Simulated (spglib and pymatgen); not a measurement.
RbInBr4 in Pnna

```cif
data_Br16In4Rb4
_chemical_formula_sum 'Rb4 In4 Br16'
_space_group_name_H-M_alt 'Pnna'
_space_group_IT_number 52
_space_group_name_Hall '-P 2a 2bc'
_cell_length_a 8.17974
_cell_length_b 10.70841
_cell_length_c 10.67991
_cell_angle_alpha 90.000
_cell_angle_beta 90.000
_cell_angle_gamma 90.000
loop_
_atom_site_label
_atom_site_type_symbol
_atom_site_symmetry_multiplicity
_atom_site_Wyckoff_symbol
_atom_site_fract_x
_atom_site_fract_y
_atom_site_fract_z
_atom_site_occupancy
Rb1 Rb 4 d 0.68014 0.25000 0.25000 1
In1 In 4 c 0.25000 0.00000 0.18156 1
Br1 Br 8 e 0.34054 0.18429 0.05095 1
Br2 Br 8 e 0.00627 0.04576 0.31995 1
```

Problem. What layers does a cut along (010) meet, and what is the surface unit cell?

Solution. Surface mesh 8.180 Å × 10.680 Å, angle 90.0°, area 87.36 Å². The stacking repeats (up to a lateral shift) every 10.708 Å. Layers (atoms within 0.1 Å grouped), per mesh:

```
layer  height (Å)  atoms  formal charge  gap to next (Å)
-----  ----------  -----  -------------  ---------------
1            0.00    Br2             -2             0.49
2            0.49    In2             +6             0.49
3            0.98    Br2             -2             1.48
4            2.46    Br2             -2             0.70
5            3.17    Rb2             +2             0.70
6            3.87    Br2             -2             1.48
7            5.35    Br2             -2             0.49
8            5.84    In2             +6             0.49
9            6.33    Br2             -2             1.48
10           7.82    Br2             -2             0.70
11           8.52    Rb2             +2             0.70
12           9.22    Br2             -2             1.48
```

With formal charges Rb +1, In +3, Br -1: every repeat unit of whole layers carries a dipole, Tasker type III (polar); the ideal cut needs charge compensation.

The structure is the DFT-relaxed one (GGA, GGA+U or r2SCAN) of Materials Project entry mp-1209271. Analysis: spglib and pymatgen, 0.01 Å.
